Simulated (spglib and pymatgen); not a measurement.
Space group Fm-3m (No. 225); a = 9.1753 Å, b = 9.1753 Å, c = 9.1753 Å, α = 90.00°, β = 90.00°, γ = 90.00°

```tsv
atom	site	symmetry	x	y	z
Rb	8c	-43m	0.2500	0.2500	0.2500
Cr	4a	m-3m	0.0000	0.0000	0.0000
Tl	4b	m-3m	0.5000	0.5000	0.5000
F	24e	4m.m	0.0000	0.0000	0.2115
```

Question: List the strongest reflections for Mo Kα radiation (λ = 0.71073 Å).

Answer: Simulated powder pattern, Mo Kα, λ = 0.71073 Å (kinematic, ideal powder, no thermal factors, no anomalous dispersion; the 30 strongest lines at most, above 1 %, up to 2θ = 45°):

```csv
2θ (°),I/Imax (%),hkl
7.69,16,(111)
8.89,12,(200)
12.58,100,(220)
14.76,20,(311)
17.82,36,(400)
19.44,15,(331)
19.95,4.7,(420)
21.88,44,(422)
23.22,7.0,(333)+(511)
25.31,24,(440)
26.49,6.7,(531)
26.87,2.4,(442)+(600)
28.36,25,(620)
29.43,3.7,(533)
31.13,7.9,(444)
32.11,3.9,(711)+(551)
32.44,1.5,(640)
33.70,28,(642)
34.61,7.4,(731)+(553)
36.10,3.6,(800)
36.97,3.1,(733)
37.25,1.1,(644)+(820)
38.37,13,(822)+(660)
39.20,2.7,(751)+(555)
40.54,9.3,(840)
41.32,3.6,(753)+(911)
42.61,7.1,(664)
43.37,1.8,(931)
44.60,6.4,(844)
```

Coordinates from mp-1113651 of the Materials Project (computed, not measured). (spglib and pymatgen; tolerance 0.01 Å.)
